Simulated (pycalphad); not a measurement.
All values are pycalphad results on the COST 507 light-alloy database (1999) (1 atm), not direct measurements. These are 1990s assessments: newer ones move some temperatures and phases. Amounts are mole fractions of atoms. Kinetics are ignored, which matters at the lower temperatures.

Question: Give the equilibrium state of Li-89.9Al (at.%) at 500 K.

Answer: FCC_A1, fraction 0.835, with 97.2 Al at.%; ALLI, fraction 0.165, with 53.0 Al at.%.

Database names, with the compositions (at.%) that they take in these runs: ALLI: Al 52-54 Li 46-48. FCC_A1 is fcc.
